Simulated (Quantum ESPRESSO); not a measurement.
Quantum ESPRESSO run on CoO (R3m, 4 atoms in the cell): self-consistent single point.

Computed with PBE, PSlibrary PAW (PBE, semicore) pseudopotentials (plane waves; Quantum ESPRESSO 7.5).

The change in words: lattice scaled by 0.98; ecutwfc: 55 Ry → 85 Ry; ecutrho: 330 Ry → 510 Ry; pseudopotentials: {Co1: Co.pbe-n-kjpaw_psl.1.0.0.UPF, Co2: Co.pbe-n-kjpaw_psl.1.0.0.UPF, O: O.pbe-n-kjpaw_psl.0.1.UPF} → {Co1: Co.pbe-spn-kjpaw_psl.1.0.0.UPF, Co2: Co.pbe-spn-kjpaw_psl.1.0.0.UPF, O: O.pbe-n-kjpaw_psl.0.1.UPF}. Reference geometry:
```
CELL_PARAMETERS angstrom
      4.23870     2.11935     2.11935
      2.11935     4.23870     2.11935
      2.11935     2.11935     4.23870
ATOMIC_POSITIONS crystal
  Co 0.00341 0.00341 0.00341
  Co 0.50000 0.50000 0.50000
  O  0.25000 0.25000 0.25000
  O  0.75000 0.75000 0.75000
```
Moments meant for the start (each program seeds them in its own way; μB, in the order of the atoms Co Co O O): 3.0 -3.0 0.0 0.0.

Reference input (self-consistent single point, DFT, PBE, plane waves, PSlibrary PAW (PBE) pseudopotentials): ecutwfc = 55 Ry; ecutrho = 330 Ry; occupations = smearing; smearing = fermi-dirac; degauss = 0.0036749 Ry; nspin = 2; K_POINTS = automatic 4 4 4 0 0 0; conv_thr = 1e-10 Ry; mixing_beta = 0.4. This run's input differs from it in these lines:

```diff
@@ -11,4 +11,4 @@
  ntyp = 3
- ecutwfc = 55
- ecutrho = 330
+ ecutwfc = 85
+ ecutrho = 510
  occupations = 'smearing'
@@ -17,4 +17,4 @@
  nspin = 2
- starting_magnetization(1) = 0.333
- starting_magnetization(2) = -0.333
+ starting_magnetization(1) = 0.176
+ starting_magnetization(2) = -0.176
 /
@@ -25,10 +25,10 @@
 ATOMIC_SPECIES
-Co1   58.9332  Co.pbe-n-kjpaw_psl.1.0.0.UPF
-Co2   58.9332  Co.pbe-n-kjpaw_psl.1.0.0.UPF
+Co1   58.9332  Co.pbe-spn-kjpaw_psl.1.0.0.UPF
+Co2   58.9332  Co.pbe-spn-kjpaw_psl.1.0.0.UPF
 O     15.9990  O.pbe-n-kjpaw_psl.0.1.UPF
 ATOMIC_POSITIONS angstrom
-Co1   0.0288655470    0.0288655470    0.0288655470
-Co2   4.2387000000    4.2387000000    4.2387000000
-O     2.1193500000    2.1193500000    2.1193500000
-O     6.3580500000    6.3580500000    6.3580500000
+Co1   0.0282882361    0.0282882361    0.0282882361
+Co2   4.1539260000    4.1539260000    4.1539260000
+O     2.0769630000    2.0769630000    2.0769630000
+O     6.2308890000    6.2308890000    6.2308890000
 K_POINTS automatic
@@ -36,5 +36,5 @@
 CELL_PARAMETERS angstrom
-   4.2387000000     2.1193500000     2.1193500000
-   2.1193500000     4.2387000000     2.1193500000
-   2.1193500000     2.1193500000     4.2387000000
+   4.1539260000     2.0769630000     2.0769630000
+   2.0769630000     4.1539260000     2.0769630000
+   2.0769630000     2.0769630000     4.1539260000
```

Output (repeated stretches shortened):

```
     Self-consistent Calculation

     iteration #  1     ecut=    85.00 Ry     beta= 0.40

     negative rho (up, down):  8.978E-01 3.126E-01

     total energy              =    -836.24121764 Ry
     estimated scf accuracy    <     135.84855759 Ry

     total magnetization       =     0.38 Bohr mag/cell
     absolute magnetization    =    23.15 Bohr mag/cell

     iteration #  2     ecut=    85.00 Ry     beta= 0.40

     negative rho (up, down):  6.285E-01 9.471E-01

     total energy              =    -833.00480850 Ry
     estimated scf accuracy    <      26.75426929 Ry

     total magnetization       =    -2.86 Bohr mag/cell
   [... lines left out ...]

     negative rho (up, down):  8.146E-01 2.408E+00

     total energy              =    -836.50724275 Ry
     estimated scf accuracy    <       2.96718049 Ry

     total magnetization       =    -5.12 Bohr mag/cell
     absolute magnetization    =    14.97 Bohr mag/cell

     iteration #100     ecut=    85.00 Ry     beta= 0.40

     negative rho (up, down):  8.087E-01 2.493E+00

     total energy              =    -836.44643221 Ry
     estimated scf accuracy    <       9.53179940 Ry

     total magnetization       =    -5.05 Bohr mag/cell
     absolute magnetization    =    18.96 Bohr mag/cell
     End of self-consistent calculation

     convergence NOT achieved after 100 iterations: stopping

   JOB DONE.
```

The run ended unconverged after 100 iterations. 

The starting cell has typed, rounded lattice constants, without a prior relaxation at this level. Its lattice was rescaled by up to half a per cent. One atom was moved a little off its site on purpose. For this run, on top of that: lattice scaled by 0.98.

Cost on one core of a shared machine: roughly 10 min.
